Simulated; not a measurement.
Gas-phase reaction in SMILES: c1cn[nH]c1 + 7 [H][H] (H2) -> 3 C (CH4) + 2 N (NH3)

Property: energy of full hydrogenation (enthalpy at 298 K), in kcal/mol. Set-up: spin-orbit terms left out; valence correlation only; 6-31G* and kin with 6d, 5d where marked; LANL2DZ all-electron up to Ne; 6-311+G** with 5d; non-relativistic. CBS(X,Y): correlation extrapolated as X^-3; Hartree-Fock from the larger set. First-principles rows: single points at B3LYP-D3(BJ) geometries, with unscaled harmonic terms from B3LYP/6-31G* at its own minima.

Measured values: Active Thermochemical Tables 1.112 (ions: stationary electron), as tabulated in the package chemicals; CRC Handbook, as tabulated in the package chemicals; they hold spin-orbit and core effects, anharmonicity. 

Value to compare with, the measured value: -118.1 kcal/mol.

```tsv
level	program	energy of full hydrogenation (enthalpy at 298 K) (kcal/mol)	error
MP2/STO-3G	unnamed code	-79.4	38.7
MP2/3-21G	unnamed code	-95.0	23.1
MP2/LANL2DZ	unnamed code	-106.7	11.4
MP2/6-31G*	unnamed code	-88.3	29.8
MP2/6-311+G**	unnamed code	-107.7	10.4
CCSD(T)/CBS(cc-pVTZ,cc-pVQZ)	unnamed code	-117.4	0.7
```

Among the 5 habitual levels, MP2/STO-3G lies farthest from the measured value (38.7 kcal/mol) and MP2/6-311+G** nearest (10.4); 5 of 5 lie above it, and their mean absolute error is 22.7 kcal/mol, the median 23.1. One case shows no general order.

The sets are all those run for this method; left out are runs that failed, that the program found above a lower state of the same kind, or whose <S^2> lies over 0.5 above the pure value.
